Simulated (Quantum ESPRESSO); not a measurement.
## Quadrupole interaction in KNbSO$_{2}$ (changed cell)

```
KNbO2S
1.0
    4.92595     0.00000     0.00000
    0.00000     4.04781     0.00000
    0.00000     0.00000     4.04781
K Nb S O
1 1 1 2
Direct
  0.00000   0.00000   0.00000
  0.50000   0.50000   0.50000
  0.00000   0.50000   0.50000
  0.50000   0.00000   0.50000
  0.50000   0.50000   0.00000
```
The cell was made here from a computed Materials Project entry: one of 3 O replaced by S, cell and atoms relaxed (PBE without dispersion, pw.x of a modified build of Quantum ESPRESSO, symmetry kept). The parent is KNbO3 in Pm-3m. The swapped cell is a model, not a known phase. Stability against distortions was not tested. The run has no spin polarisation.

Convention: |Vzz| is the largest principal value, η_Q = (Vxx − Vyy)/Vzz, |C_Q| = |eQVzz/h|. Cores are frozen. Against all-electron runs on small test molecules, this scheme's |Vzz| missed by +10 % on K, −3 % on S, −2 to +6 % on O. Nb had no test against all-electron runs. Static lattice: thermal averaging is not included.

Quadrupole moments taken as inputs (sizes, barn, from the tables of PySCF and pymatgen): ³⁹K 0.0585, ⁹³Nb 0.32, ³³S 0.0678, ¹⁷O 0.0256.

Task: What do the calculations give at each independent site (field gradients by PBE PAW (JTH datasets; density from pw.x of Quantum ESPRESSO, gradients reconstructed from it by a script), 22.5 Ha, k-mesh 6×6×6 through Γ)?

Result: 
```tsv
site	site symmetry	Vzz (a.u.)	η_Q	∣C_Q∣ (MHz)
K (atom 1)	4/mmm	0.310	0.00	4.26 (³⁹K)
Nb (atom 2)	4/mmm	1.530	0.00	115 (⁹³Nb)
S (atom 3)	4/mmm	0.698	0.00	11.1 (³³S)
O (atoms 4, 5)	mmm	-0.302	0.27	1.81 (¹⁷O)
```
